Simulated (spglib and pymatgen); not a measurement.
```
Hf2Al3Pd
1.0
    5.29473     0.00000     0.00000
   -2.64737     4.58537     0.00000
    0.00000     0.00000     8.31553
Hf Al Pd
4 6 2
Direct
  0.66667   0.33333   0.43279
  0.33333   0.66667   0.56721
  0.33333   0.66667   0.93279
  0.66667   0.33333   0.06721
  0.16953   0.33905   0.25000
  0.83047   0.66095   0.75000
  0.83047   0.16953   0.75000
  0.16953   0.83047   0.25000
  0.66095   0.83047   0.25000
  0.33905   0.16953   0.75000
  0.00000   0.00000   0.50000
  0.00000   0.00000   0.00000
```

**Question.** Compute the reciprocal basis b1, b2, b3 (a_i·b_j = 2π δ_ij).

**Answer.** rows in 1/Å:
```
1.1867  0.6851  0.0000
0.0000  1.3703  0.0000
0.0000  0.0000  0.7556
```

Zone volume 1.229 Å⁻³.

**Question.** Reduce the Γ-centred 12×12×4 Monkhorst–Pack mesh by symmetry and time reversal: how many points are left?

**Answer.** 57 of 576.

The structure is the DFT-relaxed one (GGA, GGA+U or r2SCAN) of Materials Project entry mp-1223870. Worked out with spglib and pymatgen to 0.01 Å.
